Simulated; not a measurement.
We look at the energy of cell A over Al2O3 (corundum). Reaction: 24 Al2O3 (corundum) → cell A. Negative: the products are lower in energy. The value is per atom of the right-hand side.

Cell A: an amorphous model of composition Al48O72, 3.15 g/cm³, volume and shape relaxed; spin state with PBE: run without spin, k-point mesh 3×3×3.
```
CELL_PARAMETERS angstrom
     11.02096    -0.08745     0.06439
     -0.08750    10.76264     0.05212
      0.06428     0.05188    10.85980
ATOMIC_POSITIONS crystal
  O  0.58740 0.74846 0.85401
  O  0.15700 0.05900 0.16794
  O  0.05780 0.29757 0.35706
  O  0.46290 0.50730 0.87819
  O  0.94745 0.44596 0.91494
  Al 0.74721 0.61167 0.66030
  Al 0.61905 0.48626 0.45057
  O  0.64291 0.95542 0.46321
  O  0.75232 0.78238 0.66418
  Al 0.17373 0.83997 0.15390
  O  0.57998 0.50522 0.29162
  O  0.47381 0.51086 0.51738
  Al 0.40077 0.22897 0.82010
  O  0.10289 0.01144 0.78344
  Al 0.13782 0.18233 0.75055
  O  0.98423 0.03852 0.36480
  Al 0.62788 0.26806 0.96676
  O  0.53679 0.16367 0.88083
  O  0.37918 0.12572 0.17234
  Al 0.48742 0.23798 0.23085
  Al 0.70790 0.72291 0.13531
  Al 0.38358 0.64630 0.52472
  Al 0.92571 0.17550 0.97864
  Al 0.99118 0.65478 0.17881
  Al 0.20749 0.84888 0.50396
  O  0.13901 0.35706 0.75696
  O  0.12617 0.15640 0.58649
  O  0.34353 0.87199 0.14986
  Al 0.76153 0.18819 0.19299
  O  0.61649 0.15476 0.27624
  Al 0.99446 0.91755 0.69883
  O  0.65050 0.58631 0.05643
  O  0.22750 0.48610 0.33157
  Al 0.83649 0.15833 0.66262
  O  0.84873 0.81513 0.42420
  Al 0.28163 0.02929 0.28853
  Al 0.94165 0.37255 0.25768
  O  0.18858 0.88972 0.34233
  O  0.84569 0.46350 0.66576
  O  0.02345 0.48828 0.17516
  Al 0.61851 0.57590 0.88416
  Al 0.62806 0.98001 0.29303
  Al 0.22288 0.93577 0.87701
  Al 0.73172 0.98874 0.03347
  O  0.92797 0.01531 0.02144
  Al 0.13104 0.58261 0.42190
  O  0.40572 0.66917 0.34907
  O  0.72672 0.60491 0.49345
  O  0.60532 0.80921 0.23314
  O  0.05648 0.86693 0.55389
  Al 0.95323 0.61881 0.87543
  O  0.55933 0.32821 0.10291
  Al 0.83455 0.39029 0.81436
  Al 0.35555 0.45763 0.98668
  Al 0.96619 0.85320 0.99092
  O  0.89049 0.47153 0.39035
  O  0.08913 0.21935 0.94705
  O  0.01459 0.68006 0.36438
  O  0.86871 0.00129 0.62837
  O  0.96501 0.68758 0.01994
  Al 0.84760 0.64430 0.38744
  Al 0.46178 0.48463 0.70027
  O  0.69350 0.39668 0.89188
  Al 0.00083 0.86607 0.38040
  O  0.92791 0.83218 0.82713
  O  0.93400 0.20394 0.16140
  O  0.46015 0.77489 0.58911
  O  0.78013 0.35827 0.20439
  O  0.39692 0.33813 0.31758
  O  0.20493 0.31770 0.15570
  Al 0.19056 0.50939 0.15110
  O  0.88562 0.22456 0.80957
  O  0.19681 0.49480 0.97988
  O  0.22641 0.68775 0.50348
  Al 0.23144 0.18435 0.05968
  Al 0.22569 0.30946 0.31707
  O  0.45845 0.13228 0.53063
  O  0.24823 0.15481 0.39302
  Al 0.93073 0.41027 0.53438
  O  0.33455 0.29477 0.95227
  O  0.33348 0.83802 0.82643
  O  0.13107 0.86848 0.99505
  O  0.44363 0.94973 0.34905
  O  0.91096 0.24414 0.54408
  Al 0.76739 0.88987 0.54121
  Al 0.48110 0.95475 0.53117
  O  0.47318 0.32049 0.69949
  Al 0.15952 0.51499 0.68795
  Al 0.29288 0.12209 0.55909
  Al 0.40921 0.50817 0.29314
  Al 0.03351 0.16679 0.45542
  O  0.60856 0.55110 0.71304
  O  0.36440 0.52169 0.13533
  O  0.67820 0.16572 0.67236
  Al 0.09788 0.38837 0.91274
  Al 0.61595 0.05870 0.78267
  O  0.75134 0.17472 0.01997
  O  0.65417 0.33712 0.48900
  Al 0.65828 0.45587 0.16004
  O  0.82336 0.65329 0.22502
  O  0.00277 0.86246 0.19944
  O  0.57199 0.99234 0.07172
  O  0.79144 0.62834 0.83461
  O  0.30383 0.05611 0.96102
  Al 0.75018 0.80708 0.83694
  Al 0.47072 0.81117 0.75420
  O  0.29615 0.15496 0.72747
  O  0.52712 0.96018 0.69895
  O  0.77459 0.01491 0.20539
  Al 0.44506 0.80371 0.26647
  O  0.07952 0.48436 0.54626
  O  0.31662 0.55101 0.67188
  Al 0.56399 0.24476 0.58090
  Al 0.98706 0.03991 0.19300
  Al 0.41761 0.00047 0.06307
  O  0.15968 0.67636 0.17353
  O  0.77430 0.82461 0.02171
  O  0.72531 0.97816 0.86131
  O  0.30914 0.95752 0.55737
  O  0.06938 0.61571 0.76859
```

Reference: Al2O3 (corundum, R-3c), 10 atoms in the cell, k-point mesh 8×8×8 on the run's own vectors. Conventional cell: a = b = 4.8087 Å, c = 13.1237 Å, α = β = 90.00°, γ = 120.00°.

Computed with an electronic-structure code (plane waves, PAW), the program's default PAW set, cutoff 420 eV, 500 eV for r2SCAN. The structures are at rest with PBE; other levels are single points on them. Neutral cells; Fermi-Dirac smearing of at most 0.05 eV in the solids, energies taken to zero width. The lattices are those relaxed with PBE, so at other levels the solids can be strained, which adds to the spread. Larger cells are relaxed from a start prepared with the learned potential CHGNet, on a coarser mesh till forces fall under 0.03 eV/Å, which some starts already meet. A dispersion term (D3(BJ), or D4 for r2SCAN) was computed beside these levels and is taken off wherever the name lacks it. The PAW files were made for PBE and serve at the other functionals too. Space groups of crystals are read within 0.01 Å. No zero-point or thermal terms. Cells are local rest points, mostly with their start's symmetry. Values are for these cell sizes.

### Question
Estimate the value that PBE returns for this input.

### Answer
109 meV/atom, for 24 Al2O3 (corundum) → cell A.

### Question
List the value at the remaining levels and say how far they part.

### Answer
```json
[
 {"Functional": "r2SCAN", "value (meV/atom)": "141", "less PBE": "32"}
]
```

The levels shown span 32 meV/atom, from PBE (109) to r2SCAN (141).

The program is a first-principles code.
